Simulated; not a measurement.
Output of an unnamed-code run (abridged):

```
WARN the atoms were moved onto the symmetric positions of the space group found under crystal.symmetry.tolerance 1.0e-5 (fractional …
WARN dft: RAYON_NUM_THREADS=1 ignored (pool sized by the plan → 1); use --threads N
Pseudopotentials: kind: paw
Pseudopotential: Al, paw, valence charge 3
Pseudopotential: B, paw, valence charge 3
Crystal: 3 atoms, lattice volume = 25.349 Å³
Basis set: ecut = 420 eV, 491 PW (Γ), exchange–correlation on 48×48×48 points (8 copies of the dense FFT grid, shifted against one another)
Bands: 9, of which v1, the nominal top of the filled ones, is band 5 counted from 1 (4 counted from 0)
Symmetry: 12 space group operations
Space group: P6mm (ITA 183), of the structure as read, at distance tolerance 2.9e-5 Å
k-points: 126 of 1690 (time reversal used)
PAW frozen core: Al, regenerated for the run's functional, and the local potential with it
PAW frozen core: B, regenerated for the run's functional, and the local potential with it
Initial density: superposition of atomic densities (chi_scale 0.1, normalization cell, long waves kept (reshape's long-wave potential 0.00 eV rms))
Initial wavefunctions: pseudopotential atomic-orbital guess
Eigensolver: davidson
Functional: x = pbesol(κ = 0.804, μ = 0.12345679012345678), c = pbesol(β = 0.046)
SCF iter   1: F=—  HF=-831.372793 eV  |F-HF|=—  |Δ(HF+E_count)|=         —  Δρ=8.55e-2  dr2=3.27e0  ethr=3.10e-3  ⟨swp⟩=4.4  Hψ=7187  notcnv=0
all-band conjugate gradients solve this SCF's bands
preconditioner: auto → none
SCF iter   2: F=—  HF=-830.510055 eV  |F-HF|=—  |Δ(HF+E_count)|=   8.63e-1  Δρ=4.72e-2  dr2=1.03e0  ethr=3.10e-3  ⟨swp⟩=2.8  Hψ=3045  notcnv=0  defer=58
SCF iter   3: F=—  HF=-830.080531 eV  |F-HF|=—  |Δ(HF+E_count)|=   4.30e-1  Δρ=3.78e-3  dr2=2.78e-3  ethr=3.10e-3  ⟨swp⟩=2.8  Hψ=2307  notcnv=0  defer=59
SCF iter   4: F=—  HF=-830.079868 eV  |F-HF|=—  |Δ(HF+E_count)|=   6.64e-4  Δρ=5.64e-4  dr2=1.38e-4  ethr=3.09e-5  ⟨swp⟩=2.1  Hψ=2424  notcnv=0  defer=57
SCF iter   5: F=—  HF=-830.079816 eV  |F-HF|=—  |Δ(HF+E_count)|=   5.19e-5  Δρ=9.85e-5  dr2=4.54e-6  ethr=1.53e-6  ⟨swp⟩=2.5  Hψ=1524  notcnv=0  defer=57
SCF iter   6: F=—  HF=-830.079814 eV  |F-HF|=—  |Δ(HF+E_count)|=   2.15e-6  Δρ=1.50e-5  dr2=4.87e-8  ethr=1.11e-9  ⟨swp⟩=5.9  Hψ=6475  notcnv=0
SCF iter   7: F=-830.079814 eV  HF=-830.079814 eV  |F-HF|=1.36e-10  |Δ(HF+E_count)|=   8.23e-9  Δρ=3.22e-6  dr2=1.22e-9  ethr=5.41e-10  ⟨swp⟩=2.0  Hψ=3666  notcnv=0
SCF 1 converged in 7 iterations: F = -830.079814 eV  dr2 = 1.22e-9
SCF converged after 7 iterations
Free energy (F): -830.079814 eV
Harris-Foulkes:  -830.079814 eV  (|F-HF|=1.36e-10)
Internal energy: -830.076361 eV  (E = F + TS)
E sigma→0 (E₀):  -830.078087 eV
Entropy (-TS):   -0.003453 eV (-1.151 meV/atom)
Fermi energy:    11.877169 eV
--- Per-component energies (eV) ---
  E_band       = 44.323178
  E_kinetic    = 127.977976
  E_local      = -23.505798  (includes V_loc(G=0)·N_el)
  E_nonlocal   = 24.580258
  E_hartree    = 16.878029
  E_xc         = -105.321195
  E_vxc        = -109.921809  (∫ρ·V_xc dr)
  E_paw        = -606.690717  (= ΣΔE_a)
  E_vpaw       = -8.563630  (= ΣTr[D̂ρ^β])
  E_aug_tail   = 0.000010  (compensation charges beyond the density's cutoff)
  E_ewald      = -264.043486
  E_core_change = 0.048561  (= ΣΔE_core)
  E_smearing   = -0.003453  (= −TS)
  E_closure    = -0.000000  (closes the sum)
  Σ components = -830.079814   (vs F -830.079814, Δ=0.00e0)
--- Forces (eV/Å), atoms counted from 1 ---
  atom   1  Al     0.00000000    -0.00000000    -0.41024321
  atom   2  B      0.00000000     0.00000000     0.20512093
  atom   3  B      0.00000000    -0.00000000     0.20512093
  max |Σ_I F_I| component: 1.34e-6 eV/Å
--- Stress (GPa, compression-positive) ---
       -0.320256      -0.000000       0.000000
       -0.000000      -0.320256       0.000000
        0.000000       0.000000       2.251484
  P = ⅓ Tr σ = 0.5370 GPa (5.370 kbar)
  The stress holds the Pulay correction. Without it, at fixed plane waves, as pw.x and ABINIT print it: P = 0.3973 GPa
--- Band table (eV; the first three rows and the last of 126) ---
  k-point 0: bands = ["-3.9898", "6.7094", "10.2198", "10.2198", "11.2850", "15.1736", "15.1736", "18.7905", "20.9503"]
  k-point 1: bands = ["-3.8732", "5.7757", "10.2767", "10.2767", "12.4428", "15.2541", "15.2541", "18.7301", "21.0508"]
  k-point 2: bands = ["-3.5289", "4.1035", "10.4321", "10.4321", "14.7773", "15.4830", "15.4830", "18.5831", "21.3086"]
  k-point 125: bands = ["2.7670", "3.8833", "4.0655", "5.9857", "7.1698", "10.4462", "20.4535", "22.3936", "23.7993"]
```

The structure:

```xyz
3
Lattice="1.5005 -2.5989 0.0000 1.5005 2.5989 0.0000 0.0000 0.0000 3.2502" Properties=species:S:1:pos:R:3 pbc="T T T"
Al     0.0000     0.0000     0.0500
B      1.5005     0.8663     1.6251
B      1.5005    -0.8663     1.6251
```

Question: Reconstruct the input of this run.

Answer: Other spellings and defaults could give the same log, and not every line can be read from it. The input that was run (DFT, PBEsol, plane waves, PAW files made with PBE):

Input for the unnamed code:
```yaml
crystal:
  lattice:
    - [1.500485, -2.598916, 0.000000]
    - [1.500485, 2.598916, 0.000000]
    - [0.000000, 0.000000, 3.250220]
  atoms:
    - { symbol: Al, position: [0.000000, 0.000000, 0.015384] }
    - { symbol: B, position: [0.333333, 0.666667, 0.500000] }
    - { symbol: B, position: [0.666667, 0.333333, 0.500000] }
basis:
  ecutwfc: 420.0
kpoints:
  mp_grid:
    grid: [13, 13, 10]
hamiltonian:
  xc: pbesol
  pseudopotentials:
    paw: { folder: ./paw }
    kind: paw
scf:
  occupations:
    method: gaussian
    width: 0.1
output:
  forces: true
  eigenvalues: true
  stress: true
```

The starting cell has typed, rounded lattice constants, without a prior relaxation at this level. Its lattice was rescaled by up to half a per cent. One atom was moved a little off its site on purpose. The unnamed code's pressure includes its estimate of the finite-basis (Pulay) stress.

The unnamed code is a first-principles code.
